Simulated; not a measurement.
This concerns the energy of configuration A over configuration B. The value is E(A) − E(B).

Cell A: a slab of GaN (wurtzite, P6₃mc) cut along (0001), 34 atoms, hexagonal cell of 6.44 Å (35.9 Å²), symmetry Cm within 0.02 Å, 11.4 Å thick under 16 Å of vacuum, in-plane vectors held at the crystal's; planes from bottom to top: Ga | Ga4N4 | N4 | Ga3Fe | N4 | Ga4 | Ga4N4 | Ga, its two faces unlike (dipole correction applied); added, foreign or displaced atoms, above the top plane and below the bottom plane and within the planes: Fe bound to 4 N at 1.96–2.03 Å; Ga bound to 3 N at 2.01 Å; Ga bound to 3 Ga at 2.51–2.53 Å; partly filled levels (a metallic host or states in the gap) with PBE; spin state with PBE: net moment 5.1 μB a cell, k-point mesh 4×4×1.
```yaml
crystal:
  lattice:
    - [6.43675, 0.00000, 0.00000]
    - [3.21837, 5.57439, 0.00000]
    - [0.00000, 0.00000, 27.27423]
  atoms:
    - { symbol: N, position: [0.00009, 0.00009, 0.33320] }
    - { symbol: Ga, position: [0.15753, 0.15753, 0.35653] }
    - { symbol: N, position: [0.16676, 0.16676, 0.42844] }
    - { symbol: Ga, position: [0.00011, 0.00011, 0.45105] }
    - { symbol: N, position: [0.99921, 0.99921, 0.52306] }
    - { symbol: Ga, position: [0.16689, 0.16689, 0.54505] }
    - { symbol: N, position: [0.16694, 0.16694, 0.61539] }
    - { symbol: Ga, position: [0.00207, 0.00207, 0.64627] }
    - { symbol: N, position: [0.02321, 0.48947, 0.32855] }
    - { symbol: Ga, position: [0.15902, 0.68571, 0.35690] }
    - { symbol: N, position: [0.16849, 0.66543, 0.42895] }
    - { symbol: Ga, position: [0.99429, 0.50244, 0.44850] }
    - { symbol: N, position: [0.99659, 0.50149, 0.52154] }
    - { symbol: Ga, position: [0.16039, 0.66794, 0.54566] }
    - { symbol: N, position: [0.16046, 0.66852, 0.61997] }
    - { symbol: Ga, position: [0.00131, 0.49551, 0.64737] }
    - { symbol: N, position: [0.48947, 0.02321, 0.32855] }
    - { symbol: Ga, position: [0.68571, 0.15902, 0.35690] }
    - { symbol: N, position: [0.66543, 0.16849, 0.42895] }
    - { symbol: Ga, position: [0.50244, 0.99429, 0.44850] }
    - { symbol: N, position: [0.50149, 0.99659, 0.52154] }
    - { symbol: Ga, position: [0.66794, 0.16039, 0.54566] }
    - { symbol: N, position: [0.66852, 0.16046, 0.61997] }
    - { symbol: Ga, position: [0.49551, 0.00131, 0.64737] }
    - { symbol: N, position: [0.49000, 0.49000, 0.32828] }
    - { symbol: Ga, position: [0.66786, 0.66786, 0.34095] }
    - { symbol: N, position: [0.66694, 0.66694, 0.41954] }
    - { symbol: Fe, position: [0.50374, 0.50374, 0.45042] }
    - { symbol: N, position: [0.50026, 0.50026, 0.52489] }
    - { symbol: Ga, position: [0.66919, 0.66919, 0.54653] }
    - { symbol: N, position: [0.66879, 0.66879, 0.62040] }
    - { symbol: Ga, position: [0.49921, 0.49921, 0.62979] }
    - { symbol: Ga, position: [0.33442, 0.33442, 0.29091] }
    - { symbol: Ga, position: [0.16640, 0.16640, 0.71012] }
```

Cell B: a slab of GaN (wurtzite, P6₃mc) cut along (0001), 34 atoms, hexagonal cell of 6.44 Å (35.9 Å²), symmetry P1 within 0.02 Å, 11.4 Å thick under 16 Å of vacuum, in-plane vectors held at the crystal's; planes from bottom to top: Ga | Ga4N4 | N4 | Ga4 | N4 | Ga3Fe | Ga4N4 | Ga, its two faces unlike (dipole correction applied); added, foreign or displaced atoms, above the top plane and below the bottom plane and within the planes: Fe bound to 4 N at 1.96–2.03 Å; Ga bound to 3 N at 2.02 Å; Ga bound to 3 Ga at 2.49–2.54 Å; partly filled levels (a metallic host or states in the gap) with PBE; spin state with PBE: net moment 4.6 μB a cell, k-point mesh 4×4×1.
```
CELL_PARAMETERS angstrom
      6.43675     0.00000     0.00000
      3.21837     5.57439     0.00000
      0.00000     0.00000    27.27423
ATOMIC_POSITIONS crystal
  N  0.00000 0.99952 0.33273
  Ga 0.15680 0.15641 0.35669
  N  0.16650 0.16664 0.42874
  Ga 0.99916 0.00009 0.45117
  N  0.99914 0.00003 0.52328
  Ga 0.16697 0.16797 0.54458
  N  0.16716 0.16822 0.61524
  Ga 0.00697 0.99985 0.64581
  N  0.02220 0.48877 0.32896
  Ga 0.15770 0.68594 0.35674
  N  0.16790 0.66600 0.42892
  Ga 0.99472 0.50279 0.44844
  N  0.99706 0.50212 0.52156
  Ga 0.16071 0.66883 0.54541
  N  0.16306 0.66801 0.61961
  Ga 0.00189 0.49743 0.64693
  N  0.48897 0.02183 0.32884
  Ga 0.68624 0.15719 0.35665
  N  0.66586 0.16761 0.42869
  Ga 0.50274 0.99470 0.44868
  N  0.50132 0.99716 0.52162
  Fe 0.66672 0.16349 0.54679
  N  0.67090 0.15861 0.62113
  Ga 0.49454 0.99997 0.64648
  N  0.48904 0.48882 0.32859
  Ga 0.66653 0.66633 0.34095
  N  0.66618 0.66596 0.42054
  Ga 0.50280 0.50191 0.44963
  N  0.50072 0.50122 0.52444
  Ga 0.66955 0.67019 0.54620
  N  0.66915 0.66846 0.62012
  Ga 0.50131 0.49755 0.63052
  Ga 0.33332 0.33306 0.29090
  Ga 0.16284 0.17399 0.71014
```

Plane-wave PAW calculations with the program, its default PAW set, cutoff 420 eV. The structures are at rest with PBE, within the held lattices; other levels are single points on them. HSE06 runs on coarser k-point meshes, mended by the PBE difference between the two meshes. Some cells are metallic or hold partly filled levels, where a hybrid on a coarse mesh is less sure. Neutral cells; Fermi-Dirac smearing of at most 0.05 eV in the solids, energies taken to zero width. The lattices are those relaxed with PBE, so at other levels the solids can be strained, which adds to the spread. Larger cells are relaxed from a start prepared with the learned potential CHGNet, on a coarser mesh till forces fall under 0.03 eV/Å, which some starts already meet. A dispersion term (D3(BJ), or D4 for r2SCAN) was computed beside these levels and is taken off wherever the name lacks it. The PAW files were made for PBE and serve at the other functionals too. Space groups of crystals are read within 0.01 Å. Nuclei at rest; no vibrational terms. No structure search was made; lower ones may exist. The d electrons get no Hubbard U. Spin states are those reached from the starting moments, not proven ground states. Values are for these cell sizes. Cell A has symmetry Cm within 0.02 Å and got no random move, so less symmetric positions, which may lie lower, weren't tried.

Q: Predict the value from PBE.

A: 0.08 eV for A less B, so B lies lower.

Q: How does the value move with the functional?

A: 
```csv
Functional,value (eV),less PBE
HSE06,0.01,-0.07
```

The levels shown span 0.07 eV, from HSE06 (0.01) to PBE (0.08).
